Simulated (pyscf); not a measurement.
Thermochemistry of product channels of H₂B–F (SMILES BF) + H₂C=CH₂ (SMILES C=C) on the singlet surface, in kcal/mol, from ωB97M-D3(BJ)/def2-TZVP energies (ideal gas, 1 atm, RRHO with modes under 100 cm⁻¹ raised to 100, one conformer, R ln 2 for chiral ones without a mode under 150 cm⁻¹). PySCF, gas phase, ωB97X-D3(BJ)/def2-SVP geometries.

```csv
products,ΔE,ΔH(298 K),ΔG(600 K),ΔG(900 K)
H₃C–CH₂–BH–F (SMILES CCBF),-37.8,-34.5,-14.5,-4.9
H₂C=CH–BH–F (SMILES C=CBF) + H₂ (SMILES [H][H]),-2.6,-5.6,-2.6,-2.1
```

The channel to H₃C–CH₂–BH–F turns unfavourable between 298 and 1200 K (ΔG from -24.5 kcal/mol to +4.5 kcal/mol).

These are energies of the channels, which say nothing of barriers. H₃C–CH₂–BH–F lies 15.9 kcal/mol over its isomer H₃C–B(CH₃)–F (electronic energy, ωB97M-D3(BJ)).
